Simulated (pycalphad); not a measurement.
**Effect of Zn content in Al-Sn-Zn**

CALPHAD calculation (pycalphad, COST 507 light-alloy database (1999)), 1 atm. The database dates from 1999; later assessments differ in places, in temperatures and in the compounds included. Phase fractions are per mole of atoms.

**Question.** One of these alloys has its liquidus at 903 K, its solidus at 471 K, and holds fcc 0.94, hcp (Zn) 0.06, bct (Sn) under 0.01 at 380 K. Which?
A. Al-0.27Sn-7.77Zn (at.%)
B. Al-0.27Sn-10.36Zn (at.%)
C. Al-0.27Sn-5.18Zn (at.%)
D. Al-0.27Sn-20.72Zn (at.%)

**Answer.** A, Al-0.27Sn-7.77Zn (at.%). The others: Al-0.27Sn-5.18Zn (at.%), liquidus 912, solidus 473; Al-0.27Sn-10.36Zn (at.%), liquidus 894, solidus 471; Al-0.27Sn-20.72Zn (at.%), liquidus 862, solidus 471
